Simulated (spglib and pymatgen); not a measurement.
```cif
data_Cu4Dy2Si4
_chemical_formula_sum 'Dy2 Si4 Cu4'
_space_group_name_H-M_alt 'I4/mmm'
_space_group_IT_number 139
_space_group_name_Hall '-I 4 2'
_cell_length_a 3.94750
_cell_length_b 3.94750
_cell_length_c 9.92888
_cell_angle_alpha 90.000
_cell_angle_beta 90.000
_cell_angle_gamma 90.000
loop_
_atom_site_label
_atom_site_type_symbol
_atom_site_symmetry_multiplicity
_atom_site_Wyckoff_symbol
_atom_site_fract_x
_atom_site_fract_y
_atom_site_fract_z
_atom_site_occupancy
Dy1 Dy 2 a 0.00000 0.00000 0.00000 1
Si1 Si 4 e 0.00000 0.00000 0.38209 1
Cu1 Cu 4 d 0.00000 0.50000 0.25000 1
```

### Question
Compute the powder pattern for Cu Kα radiation (λ = 1.54184 Å).

### Answer
Simulated powder pattern, Cu Kα, λ = 1.54184 Å (kinematic, ideal powder, no thermal factors, no anomalous dispersion; the 30 strongest lines at most, above 1 %, up to 2θ = 90°):

| 2θ (°) | I/Imax (%) | hkl |
|---|---|---|
| 17.87 | 1.0 | (002) |
| 24.26 | 43 | (101) |
| 32.07 | 5.0 | (110) |
| 35.39 | 47 | (103) |
| 36.19 | 17 | (004) |
| 36.94 | 100 | (112) |
| 45.98 | 36 | (200) |
| 51.52 | 18 | (105) |
| 52.66 | 11 | (211) |
| 59.33 | 21 | (213) |
| 59.87 | 15 | (204) |
| 65.58 | 15 | (116) |
| 67.06 | 11 | (220) |
| 70.55 | 3.0 | (107) |
| 71.51 | 14 | (215) |
| 72.46 | 2.2 | (301) |
| 76.28 | 1.1 | (310) |
| 76.80 | 3.7 | (008) |
| 78.17 | 4.7 | (303) |
| 78.65 | 6.6 | (224) |
| 79.11 | 20 | (312) |
| 88.41 | 3.5 | (217) |
| 89.31 | 4.0 | (305) |

The structure is the DFT-relaxed one (GGA, GGA+U or r2SCAN) of Materials Project entry mp-2917. By spglib and pymatgen, symprec 0.01 Å.
